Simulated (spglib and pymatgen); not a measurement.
Simulated powder pattern, Cu Kα1, λ = 1.54056 Å (kinematic, ideal powder, no thermal factors, no anomalous dispersion; the 14 strongest lines at most, above 1 %, up to 2θ = 90°):

```csv
2θ (°),I/Imax (%)
20.71,17
22.60,19
27.55,100
36.28,51
36.39,24
40.77,15
46.15,24
52.33,28
60.08,20
60.23,14
65.27,12
77.10,12
83.62,9.1
83.76,9.9
```

**Question.** Pick the candidate that matches the pattern.
A. BaZnBO3F, P-6 (No. 174), a = b = 5.1272 Å, c = 4.3638 Å, α = β = 90.00°, γ = 120.00°
B. BaGaBO3F2, P6₃/m (No. 176), a = b = 4.9478 Å, c = 9.8662 Å, α = β = 90.00°, γ = 120.00°
C. BaAlBO3F2, P-62c (No. 190), a = b = 4.8806 Å, c = 9.3852 Å, α = β = 90.00°, γ = 120.00°

**Answer.** B, BaGaBO3F2, P6₃/m (No. 176), a = b = 4.9478 Å, c = 9.8662 Å, α = β = 90.00°, γ = 120.00°

Other candidates: BaZnBO3F, DFT-relaxed, Materials Project mp-1077866; BaAlBO3F2, DFT-relaxed, Materials Project mp-558491.

Coordinates from mp-10509 of the Materials Project (computed, not measured). Worked out with spglib and pymatgen to 0.01 Å.
